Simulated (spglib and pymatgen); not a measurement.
This cell was written in a non-standard basis with a shifted origin.

```yaml
crystal:
  lattice:
    - [-10.81613, 0.00000, 0.00000]
    - [-5.40806, 1.76603, 0.00000]
    - [5.69452, -1.76603, -8.37312]
  atoms:
    - { symbol: O, position: [0.03579, 0.16835, 0.54053] }
    - { symbol: P, position: [0.28299, 0.41865, 0.79083] }
    - { symbol: P, position: [0.78859, 0.91805, 0.29023] }
    - { symbol: Zr, position: [0.39801, 0.11939, 0.49157] }
    - { symbol: Zr, position: [0.67620, 0.60959, 0.98177] }
    - { symbol: Zr, position: [0.39538, 0.72711, 0.09929] }
    - { symbol: Zr, position: [0.67357, 0.21731, 0.58949] }
    - { symbol: Zr, position: [0.97296, 0.42260, 0.79478] }
    - { symbol: Zr, position: [0.09862, 0.91410, 0.28628] }
```

### Question
Find the space group, the conventional cell and the occupied Wyckoff positions.

### Answer
Monoclinic, point group 2/m, Pearson symbol mS18; the primitive cell holds 9 atoms. Sites, in one of the equivalent choices of origin:

Space group C2/m (No. 12); a = 10.816 Å, b = 3.532 Å, c = 8.378 Å, α = 90.00°, β = 91.96°, γ = 90.00°

```
atom  site  symmetry       x       y       z
----  ----  --------  ------  ------  ------
Zr      4i         m  0.1378  0.0000  0.5490
Zr      4i         m  0.3596  0.5000  0.0588
Zr      4i         m  0.0628  0.5000  0.2458
P       4i         m  0.2528  0.0000  0.2497
O       2d       2/m  0.0000  0.5000  0.5000
```

Coordinates from mp-1215342 of the Materials Project (computed, not measured). Analysis: spglib and pymatgen, 0.01 Å.
